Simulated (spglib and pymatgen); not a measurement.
**NaGa(GeO₃)₂ in C2/c**

Space group C2/c (No. 15); a = 10.0907 Å, b = 8.9410 Å, c = 5.5587 Å, α = γ = 90.00°, β = 107.77°

```tsv
atom	site	symmetry	x	y	z
Na	4e	2	0.0000	0.6980	0.2500
Ga	4e	2	0.0000	0.0947	0.2500
Ge	8f	1	0.2117	0.4045	0.2758
O	8f	1	0.1429	0.2262	0.1960
O	8f	1	0.1034	0.0808	0.6269
O	8f	1	0.3626	0.0095	0.5080
```

Q: How many optical modes are there at Γ, of which symmetry, and which show in IR and Raman spectra?

A: Point group 2/m, 20 atoms in the primitive cell, 60 modes. Γ = 14Ag + 16Bg + 14Au + 16Bu. Acoustic: Au + 2Bu. IR active: 13Au + 14Bu. Raman active: 14Ag + 16Bg. Silent: none. (Labels as in phonopy's character tables, standard setting.)

The structure is the DFT-relaxed one (GGA, GGA+U or r2SCAN) of Materials Project entry mp-1020596. Worked out with spglib and pymatgen to 0.01 Å.
